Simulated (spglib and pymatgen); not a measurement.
Space group P6₃/mmc (No. 194); a = b = 9.6301 Å, c = 3.5326 Å, α = β = 90.00°, γ = 120.00°

```json
[
 {"atom": "Er", "site": "2d", "symmetry": "-6m2", "x": "0.6667", "y": "0.3333", "z": "0.2500"},
 {"atom": "Cl", "site": "6h", "symmetry": "mm2", "x": "0.2167", "y": "0.4335", "z": "0.2500"}
]
```

Q: Decompose the zone-centre vibrations into irreducible representations and say which are IR or Raman active.

A: Point group 6/mmm, 8 atoms in the primitive cell, 24 modes. Γ = A1g + A2g + 2B1g + E1g + 3E2g + 2A2u + B1u + B2u + 3E1u + E2u. Acoustic: A2u + E1u. IR active: A2u + 2E1u. Raman active: A1g + E1g + 3E2g. Silent: A2g + 2B1g + B1u + B2u + E2u. (Labels as in phonopy's character tables, standard setting.)

Structure: Materials Project mp-863029, relaxed with DFT. By spglib and pymatgen, symprec 0.01 Å.
